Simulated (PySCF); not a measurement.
Gas-phase reaction: In₂O + N₂ + 2 Cl ⇌ 2 InCl + N₂O

Method: PySCF energies (xtb for GFN2) plus ideal-gas RRHO corrections (1 bar). † marks an energy on the PBE0/def2-TZVP geometry and frequencies; other levels use their own. CCSD(T) freezes the core. Open shells (unrestricted): Cl (multiplicity 2, electronic degeneracy 6); the rest are closed-shell singlets. GFN2 has no spin-polarisation term. Spin-orbit splitting is ignored; it lowers the true energy and changes the entropy of Cl. B3LYP is the form with VWN-RPA correlation. In: scalar-relativistic def2 core potential, no spin-orbit coupling. CCSD(T) isn't extrapolated to the basis-set limit; its ΔH°(298 K) is -225.1 kJ in def2-SVP and -250.2 kJ in def2-TZVPP. The harmonic model lacks anharmonicity and excited electronic states, which grow with temperature; levels with a mode under 35 cm⁻¹ are left out. Soft modes under 120 cm⁻¹ make the harmonic entropy rough for In₂O. Warning, large T1 diagnostic: In₂O (CCSD(T)/def2-TZVPP†).

ΔH° and ΔS° at 298 K: B3LYP/def2-TZVP† -298 kJ, -117 J/K; BLYP/def2-TZVP† -314 kJ, -117 J/K; CCSD(T)/def2-TZVPP† -250 kJ, -117 J/K; GFN2-xTB -599 kJ, -108 J/K.

Q: With the heat capacities included, give log10 K (1 bar) at 600, 800, 1200, 1400, 1800 K from B3LYP/def2-TZVP†, BLYP/def2-TZVP†, CCSD(T)/def2-TZVPP†, GFN2-xTB.

A: 
| T (K) | B3LYP/def2-TZVP† | BLYP/def2-TZVP† | CCSD(T)/def2-TZVPP† | GFN2-xTB |
|---|---|---|---|---|
| 600 | 19.7 | 21.0 | 15.5 | 46.3 |
| 800 | 13.1 | 14.1 | 10.0 | 33.2 |
| 1200 | 6.4 | 7.1 | 4.4 | 20.0 |
| 1400 | 4.5 | 5.1 | 2.7 | 16.2 |
| 1800 | 2.0 | 2.4 | 0.6 | 11.1 |
